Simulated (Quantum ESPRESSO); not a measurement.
```
CELL_PARAMETERS angstrom
     -3.77358     3.77358     3.23358
      3.77358    -3.77358     3.23358
      3.77358     3.77358    -3.23358
ATOMIC_POSITIONS crystal
  Na 0.75000 0.75000 0.00000
  Na 0.25000 0.25000 0.00000
  Al 0.25000 0.75000 0.50000
  Al 0.75000 0.25000 0.50000
  Se 0.17053 0.32947 0.50000
  Se 0.82947 0.67053 0.50000
  Se 0.32947 0.82947 0.15895
  Se 0.67053 0.17053 0.84105
```
The cell was made here from a computed Materials Project entry: strained by +2 % along the unique axis and by -1 % across it, atoms relaxed (PBE without dispersion, pw.x of a modified build of Quantum ESPRESSO, symmetry kept). The parent is NaAlSe2 in I4/mcm; whether this form has been observed was not checked. Stability against distortions was not tested.

A lattice sum over point charges, one formal value an element (Na +1, Al +3, Se -2), with no Sternheimer factor, costs far less than a self-consistent run. Taken along the main axis of each site's self-consistent tensor, it gives:

```tsv
site	V along that axis, point charges (a.u.)
Na (atoms 1, 2)	0.006
Al (atoms 3, 4)	0.013
```

Task: How do the values of a PBE PAW density (pw.x of Quantum ESPRESSO, JTH datasets) with the all-electron reconstruction of Petrilli and co-workers compare?

Result: 
```json
[
 {"site": "Na", "Vzz, PAW (a.u.)": "0.046", "PAW over point charges": "7.7"},
 {"site": "Al", "Vzz, PAW (a.u.)": "-0.098", "PAW over point charges": "-7.6"}
]
```
Along that axis the sign differs on Al.  Cores are frozen. Against all-electron runs on small test molecules, this scheme's |Vzz| missed by −7 % on Al. Na, Se had no test against all-electron runs.
